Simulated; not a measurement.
An input for the program (WS2 (Tungstenite)):

```yaml
crystal:
  lattice:
    - [3.18, 0.0, 0.0]
    - [-1.59, 2.753960784, 0.0]
    - [0.0, 0.0, 12.5]
  atoms:
    - { symbol: W, position: [0.3333333333, 0.6666666667, 0.25] }
    - { symbol: W, position: [0.6666666667, 0.3333333333, 0.75] }
    - { symbol: S, position: [0.3333333333, 0.6666666667, 0.625] }
    - { symbol: S, position: [0.6666666667, 0.3333333333, 0.125] }
    - { symbol: S, position: [0.3333333333, 0.6666666667, 0.875] }
    - { symbol: S, position: [0.6666666667, 0.3333333333, 0.375] }
kpoints:
  mp_grid: { grid: [6, 6, 2] }
hamiltonian:
  xc: pbe
scf:
  occupations: { method: fixed }
gw:
  n_empty_bands: 326
  ecut_chi: 150
  qp_bands: [v1, c1]
  screening: { model: contour_deformation }
  bse:
    transition_bands: [v6, c6]
    qp_source: gw
    spin: both
    broadening: 0.15
    e_max: 6
    de: 0.05
    n_excitons: 12
```

The database entry behind the starting cell differs from later determinations by our own check (an axis about 1.4 % long against later determinations), so it need not match the best structure at ambient conditions.

```sh
dft run input.yaml --threads 3 --pin off --max-ram 64512MiB --backend cuda --events-out ev --progress --plain --runs-dir out --devices 1 --max-vram 24GiB  # rebuilt from the run's record
```

Q: How long will it take on 1 × NVIDIA H100 80GB HBM3 (shared by 3 runs) with 3 threads of AMD EPYC 7R13 (Zen 3), shared host, and how much memory?

It took 46 s; on shared hardware allow 23 s to 92 s. Peak host memory was 1.8 GiB. The sizes that set the cost: 2129 plane waves a state, 14 irreducible k points, 352 bands summed, 463 plane waves in the screening, 2610 rows in the electron-hole matrix and 6 SCF cycles.

The kernel grows as the square of the matrix size, and full diagonalisation as its cube.

[Paths, hosts, dates, memory and timing lines, banners, echoed tables and standing remarks are left out of the program output.]

[Logs are printed without paths, hosts, clocks, repeated set-up lines and the standing remarks that a program may print on its own settings, such as how far it seeks lower states.]

[Runs of the session that timed out or met a known fault of the program may be left out.]

[Cells called generated may have been cut or substituted from an entry of the Crystallography Open Database or the Materials Project.]

[Hosts, paths, dates, database ids (printed as entryN), source tags and the programs' standing remarks are cut or masked in the printed files.]
